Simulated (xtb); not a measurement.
xtb input:

```bash
xtb mol.xyz --gfn 2 --sp --chrg 1 --uhf 0
```
mol.xyz:
```
11

C      1.43673347     0.57648017    -0.84040338
Se     0.47520126    -0.43726147     0.37693803
C     -1.20517257     0.59640465     0.35660212
C     -1.97648129     0.47364151    -0.94630578
H      1.12929210     1.58567134    -1.06995736
H      2.42116029     0.22890730    -1.11127065
H     -0.93640566     1.62882835     0.57752650
H     -1.77348710     0.20873884     1.20153263
H     -2.25389906    -0.56238967    -1.14276636
H     -1.38260379     0.82712431    -1.78935315
H     -2.89137722     1.07085128    -0.90096217
```

Predict the final energy.

-12.65618 Eh (GFN2-xTB).

This state (charge 1, singlet) is run at the relaxed geometry of the species with charge 0 and multiplicity 2.
